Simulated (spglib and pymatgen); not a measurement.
An unreduced description of a crystal follows.

```cif
data_Ir2La4Na2O12
_chemical_formula_sum 'Ir2 La4 Na2 O12'
_space_group_name_H-M_alt 'P 1'
_space_group_IT_number 1
_cell_length_a 8.24380
_cell_length_b 6.02085
_cell_length_c 9.82039
_cell_angle_alpha 90.000
_cell_angle_beta 112.630
_cell_angle_gamma 43.084
loop_
_space_group_symop_operation_xyz
  'x, y, z'
loop_
_atom_site_label
_atom_site_type_symbol
_atom_site_fract_x
_atom_site_fract_y
_atom_site_fract_z
_atom_site_occupancy
Ir1 Ir 0.93094 0.50453 0.19898 1
Ir2 Ir 0.93094 0.00453 0.69898 1
La1 La 0.20224 0.80255 0.45246 1
La2 La 0.20224 0.16391 0.95246 1
La3 La 0.65964 0.84515 0.44550 1
La4 La 0.65964 0.20651 0.94550 1
Na1 Na 0.43094 0.00453 0.69898 1
Na2 Na 0.43094 0.50453 0.19898 1
O1 O 0.81246 0.66973 0.96654 1
O2 O 0.15928 0.49704 0.76365 1
O3 O 0.15928 0.55534 0.26365 1
O4 O 0.70260 0.51202 0.63431 1
O5 O 0.70260 0.45372 0.13431 1
O6 O 0.04942 0.33933 0.43142 1
O7 O 0.27569 0.83342 0.75018 1
O8 O 0.58619 0.02292 0.14778 1
O9 O 0.04942 0.93277 0.93142 1
O10 O 0.81246 0.07629 0.46654 1
O11 O 0.58619 0.17564 0.64778 1
O12 O 0.27569 0.98614 0.25018 1
```

**Question.** Find the space group, the conventional cell and the occupied Wyckoff positions.

**Answer.** Monoclinic, point group 2/m, Pearson symbol mP20; the primitive cell holds 20 atoms. Sites, in one of the equivalent choices of origin:

Space group P2₁/c (No. 14); a = 5.631 Å, b = 6.021 Å, c = 9.820 Å, α = γ = 90.00°, β = 124.28°

```
atom  site  symmetry       x       y       z
----  ----  --------  ------  ------  ------
Na      2a        -1  0.0000  0.0000  0.0000
La      4e         1  0.2287  0.5693  0.2465
Ir      2d        -1  0.5000  0.0000  0.5000
O       4e         1  0.2717  0.2792  0.4353
O       4e         1  0.6185  0.4533  0.2324
O       4e         1  0.8448  0.3264  0.0512
```

Structure: Materials Project mp-11914, relaxed with DFT. By spglib and pymatgen, symprec 0.01 Å.
